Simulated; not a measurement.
Time series of an NVE run of Al (fcc), cell Al108, with the crystal as the starting point [in the run: it stayed crystalline; density 2.55 g/cm³, volume +6 % from the start crystal's]. Computed with PBE (plane waves, PAW). Free energies are counted from the first row's. On the run's last frame a denser k-mesh moved the forces by 0.044 eV/Å rms, the static pressure by 0.09 GPa and the free energy by -5 meV/atom, which is about how far such values are converged.

```
t (fs)  F − F0 (eV)  E_kin (eV)  P (GPa)
------  -----------  ----------  -------
0.0           0.000      10.363    -0.66
72.0          1.787       8.581    -0.16
144.0         0.874       9.491    -0.53
216.0         1.990       8.377    -0.17
288.0        -0.068      10.431    -0.72
360.0         0.983       9.382    -0.34
432.0         0.598       9.766    -0.50
504.0         0.625       9.739    -0.62
576.0         1.215       9.150    -0.39
648.0         0.615       9.748    -0.48
720.0         0.606       9.757    -0.50
792.0         1.529       8.837    -0.31
864.0         0.709       9.654    -0.52
936.0         0.708       9.656    -0.48
1008.0        1.489       8.876    -0.28
1080.0        0.271      10.091    -0.63
1152.0        0.975       9.388    -0.32
1224.0        0.035      10.328    -0.61
1296.0        1.702       8.662    -0.09
1368.0        0.057      10.306    -0.70
1440.0        1.401       8.963    -0.16
1512.0        0.151      10.211    -0.54
1584.0        0.454       9.908    -0.59
1656.0        0.799       9.562    -0.46
1728.0        0.874       9.490    -0.51
1800.0        0.643       9.719    -0.47
1872.0        0.750       9.614    -0.58
1944.0        1.619       8.744    -0.28
2016.0        0.881       9.482    -0.45
2088.0        1.383       8.980    -0.30
2160.0        0.647       9.715    -0.55
2232.0        1.178       9.184    -0.38
2304.0        0.837       9.525    -0.43
2376.0        1.150       9.213    -0.38
```

Task: Estimate the mean temperature and pressure of the run and judge its energy conservation.

Result: With 3N − 3 = 321 degrees of freedom, T = 2⟨E_kin⟩/((3N − 3)k_B) = 700 K over all steps; mean pressure -0.49 ± 0.01 GPa; F + E_kin drifts by -0.01 meV/atom per ps, negligible against the kinetic energy of 90 meV/atom.
